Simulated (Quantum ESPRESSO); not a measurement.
```
CELL_PARAMETERS angstrom
      0.00000     5.63750     5.63750
      5.63750     0.00000     5.63750
      5.63750     5.63750     0.00000
ATOMIC_POSITIONS crystal
  Cs 0.75000 0.75000 0.75000
  Cs 0.25000 0.25000 0.25000
  Na 0.50000 0.50000 0.50000
  Sc 0.00000 0.00000 0.00000
  Br 0.76317 0.23683 0.23683
  Br 0.23683 0.76317 0.76317
  Br 0.23683 0.76317 0.23683
  Br 0.76317 0.23683 0.76317
  Br 0.23683 0.23683 0.76317
  Br 0.76317 0.76317 0.23683
```
The cell comes from the Materials Project (a computed structure). It is Cs2NaScBr6 in Fm-3m; whether this form has been observed was not checked. Stability against distortions was not tested. The run has no spin polarisation.

A lattice sum over point charges, one formal value an element (Cs +1, Na +1, Sc +3, Br -1), with no Sternheimer factor, costs far less than a self-consistent run. Taken along the main axis of each site's self-consistent tensor, it gives:

```tsv
site	V along that axis, point charges (a.u.)
Br (atoms 5, 6, 7, 8, 9, 10)	0.041
```

Task: How do the values of a PBE PAW density (pw.x of a modified build of Quantum ESPRESSO, JTH datasets) with the all-electron reconstruction of Petrilli and co-workers compare?

Result: 
```
site  Vzz, PAW (a.u.)  PAW over point charges
----  ---------------  ----------------------
Br              1.433                      35
```
  Cores are frozen. Against all-electron runs on small test molecules, this scheme's |Vzz| missed by −5 % on Br.
